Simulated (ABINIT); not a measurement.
Worked example: self-consistent single point of AlB2 (P6/mmm, 3 atoms in the cell) in ABINIT.

Computed with PBE, norm-conserving pseudopotentials (PseudoDojo nc-sr-05 PBE standard) (plane waves; ABINIT 10.0.3).

The change in words: lattice scaled by 0.98. Reference geometry:
```
CELL_PARAMETERS angstrom
      2.98931     0.00000     0.00000
     -1.49465     2.58881     0.00000
      0.00000     0.00000     3.26026
ATOMIC_POSITIONS crystal
  Al 0.00000 0.00000 0.00000
  B  0.66667 0.33333 0.50000
  B  0.33333 0.66667 0.50000
```

Reference input (self-consistent single point, DFT, PBE, plane waves, norm-conserving pseudopotentials (PseudoDojo nc-sr-05 PBE standard)): pseudos = [Al.upf, B.upf]; ecut = 38 Ha; occopt = 3; tsmear = 0.00183747 Ha; ngkpt = 17 17 13; nshiftk = 1; shiftk = 0 0 0; potentials = PseudoDojo nc-sr-05 PBE standard; nband = 10; kptopt = 1; nstep = 60; toldfe = 1e-09 Ha. This run's input differs from it in these lines:

```diff
@@ -5,5 +5,5 @@
 rprim
-         2.9893060371   -0.0000000086    0.0000000000
-        -1.4946530111    2.5888149722    0.0000000000
-         0.0000000000    0.0000000000    3.2602560000
+         2.9295201496   -0.0000000347    0.0000000000
+        -1.4647600447    2.5370388878    0.0000000000
+         0.0000000000    0.0000000000    3.1950510000
 natom 3
```

Output, abridged:

```
--- !BeginCycle
solver: {iscf: 7, nstep: 60, nline: 4, wfoptalg: 0, }
tolerances: {toldfe: 1.00E-09, }
...

     iter   Etot(hartree)      deltaE(h)  residm     vres2
 ETOT  1  -8.1309988173675    -8.131E+00 1.761E-01 4.483E+02
 ETOT  2  -8.1995362073264    -6.854E-02 8.530E-02 9.627E+00
 ETOT  3  -8.2009824380140    -1.446E-03 1.050E-02 6.997E-02
 ETOT  4  -8.2009899956591    -7.558E-06 2.984E-03 1.110E-04
 ETOT  5  -8.2009900104018    -1.474E-08 1.770E-03 2.365E-06
 ETOT  6  -8.2009900106637    -2.620E-10 6.819E-04 1.466E-08
 ETOT  7  -8.2009900106656    -1.840E-12 5.777E-04 8.641E-11
 At SCF step    7, etot is converged :
  for the second time, diff in etot=  1.840E-12 < toldfe=  1.000E-09

 Cartesian components of stress tensor (hartree/bohr^3)
  sigma(1 1)= -6.83367376E-04  sigma(3 2)=  0.00000000E+00
  sigma(2 2)= -6.83367376E-04  sigma(3 1)=  0.00000000E+00
  sigma(3 3)= -4.07350241E-04  sigma(2 1)= -6.02000500E-14

 ----iterations are completed or convergence reached----

 reduced coordinates (array xred) for    3 atoms
       0.000000000000      0.000000000000      0.000000000000
       0.666666666667      0.333333333333      0.500000000000
       0.333333333333      0.666666666667      0.500000000000
 cartesian forces (eV/Angstrom) at end:
    1      0.00000000000000     0.00000000000000    -0.00000000000000
    2      0.00000000000000    -0.00000000000000    -0.00000000000000
   [... lines left out ...]
 Fermi (or HOMO) energy (hartree) =   0.40512   Average Vxc (hartree)=  -0.43777
 Fermi (or HOMO) energy (eV) =  11.02383   Average Vxc (eV)= -11.91224
   [... lines left out ...]
total_energy        : -8.20099001066558E+00
total_energy_eV     : -2.23160287212247E+02
band_energy         :  1.23701708929333E+00
...

-Cartesian components of stress tensor (GPa)         [Pressure=  1.7398E+01 GPa]
- sigma(1 1)= -2.01053590E+01  sigma(3 2)=  0.00000000E+00
- sigma(2 2)= -2.01053590E+01  sigma(3 1)=  0.00000000E+00
- sigma(3 3)= -1.19846558E+01  sigma(2 1)= -1.77114632E-09

 Calculation completed.
```

The run converged in 7 iterations. Against the reference run the free energy goes up by 31.5 meV/atom and the pressure goes from 3.54 to 17.40 GPa.

The starting cell comes from a database of computed structures (which also holds hypothetical and non-ambient phases and stackings), without a prior relaxation at this level. Its lattice was rescaled by a random factor within 2.5 % of one. For this run, on top of that: lattice scaled by 0.98. With a pressure of about 17 GPa the cell is away from its equilibrium volume at this level.

Cost on one core of a shared machine: roughly 2 min.
